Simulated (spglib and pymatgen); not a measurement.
Total pair distribution g(r) of the ideal crystal, all pairs weighted alike, broadened by a Gaussian of σ = 0.08 Å:

```csv
r (Å),g(r)
2.3,0.00
2.4,0.02
2.5,0.46
2.6,2.03
2.7,2.18
2.8,1.09
2.9,0.61
3.0,0.85
3.1,3.30
3.2,3.78
3.3,1.69
3.4,1.78
3.5,1.62
3.6,0.34
3.7,0.15
3.8,0.92
3.9,1.47
4.0,0.54
4.1,0.04
4.2,0.00
4.3,0.05
4.4,0.65
4.5,1.80
4.6,1.55
4.7,1.13
4.8,0.82
4.9,0.70
5.0,0.39
5.1,0.27
5.2,0.20
5.3,0.45
5.4,0.98
5.5,1.02
5.6,1.63
5.7,2.86
5.8,3.49
5.9,1.71
6.0,0.45
```

### Question
Which structure gives this pair distribution?
A. ZnS, F-43m (No. 216), a = b = c = 5.3874 Å, α = β = γ = 90.00°
B. ZnS, P6₃mc (No. 186), a = b = 3.8089 Å, c = 12.4526 Å, α = β = 90.00°, γ = 120.00°
C. LaZn2, Imma (No. 74), a = 4.6700 Å, b = 7.5969 Å, c = 7.4820 Å, α = β = γ = 90.00°
D. LaZn4, Cmcm (No. 63), a = 6.2794 Å, b = 10.1941 Å, c = 6.0511 Å, α = β = γ = 90.00°

### Answer
C, LaZn2, Imma (No. 74), a = 4.6700 Å, b = 7.5969 Å, c = 7.4820 Å, α = β = γ = 90.00°

Other candidates: LaZn4, DFT-relaxed, Materials Project mp-861620; ZnS, DFT-relaxed, Materials Project mp-10695; ZnS, DFT-relaxed, Materials Project mp-10281.

Structure: Materials Project mp-567258, relaxed with DFT. Analysis: spglib and pymatgen, 0.01 Å.
